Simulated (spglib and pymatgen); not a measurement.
## Rb2TaCuSe4 structure problem

An unreduced description of a crystal follows.

```xyz
16
Lattice="-19.6885 3.0654 17.2627 0.3223 -5.9697 4.8744 -8.0976 0.7959 11.9901" Properties=species:S:1:pos:R:3 pbc="T T T"
Cu   -11.2949    -1.8442    14.6830
Cu    -6.4533    -1.1182     9.1487
Rb   -19.7157    -0.9542    22.4332
Rb   -17.7209     1.0572    18.6613
Rb    -4.8688    -4.7457    10.7048
Rb   -12.8794     1.7833    13.1270
Se    -3.1142    -1.7189     4.9861
Se    -6.7965    -4.7064    14.0422
Se    -7.9963    -2.5025    10.4968
Se   -10.6294    -4.2256    14.6639
Se   -14.6340    -1.2434    18.8457
Se   -15.7527     1.0754    15.3473
Se    -9.7519    -0.4599    13.3349
Se   -21.6839    -0.9724    25.7471
Ta   -16.1364    -2.5703    20.2173
Ta   -21.3002     2.6733    20.8772
```

Task: Determine the space group and list the independent atoms.

Result: Orthorhombic, point group mmm, Pearson symbol oF64; the primitive cell holds 16 atoms. Sites, in one of the equivalent choices of origin:

Space group Fddd, origin choice 1 (No. 70); a = 5.802 Å, b = 14.295 Å, c = 25.210 Å, α = β = γ = 90.00°

```csv
atom,site,symmetry,x,y,z
Rb,16g,..2,0.0000,0.0000,0.3211
Ta,8b,222,0.5000,0.5000,0.5000
Cu,8a,222,0.0000,0.0000,0.0000
Se,32h,1,0.2564,0.0981,0.0552
```

The structure is the DFT-relaxed one (GGA, GGA+U or r2SCAN) of Materials Project entry mp-11924. Analysis: spglib and pymatgen, 0.01 Å.
